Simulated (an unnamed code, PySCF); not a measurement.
Mg(Et)(GeH3) (C2H8GeMg), SMILES C[CH2][Mg][GeH3].

The structure is a stationary point at B3LYP-D3(BJ)/def2-SVP. The structure was generated by enumeration; whether it is a known compound was not checked. Other conformers were not sampled.

Vertical ionisation energy (IE) and electron affinity (EA) in eV. Rows of orbital energies are one-electron estimates. Where ΔSCF, EOM or ADC give a negative EA the extra electron is unbound and the value depends on the basis.

```
level                                                                       IE     EA
------------------------------------------------------------------------  ----  -----
−ε(HOMO), −ε(LUMO), B3LYP/def2-TZVP (PySCF)                               6.11   1.06
−ε(HOMO), −ε(LUMO), PBE/def2-TZVP (PySCF)                                 5.24   1.47
ΔSCF, CAM-B3LYP/def2-SVPD (unnamed code), final states of multiplicity 2 and 2  8.26  -0.35
ΔSCF, PBE/def2-SVPD (unnamed code), final states of multiplicity 2 and 2        7.87  -0.14
```

Q: What vertical singlet–triplet gap does ΔSCF give with CAM-B3LYP/def2-SVPD (unnamed code) and with PBE/def2-SVPD (unnamed code)? (An estimate is asked for; the answer gives what the named calculation found.)

A: 4.09 and 3.58 eV (triplet above singlet where positive).
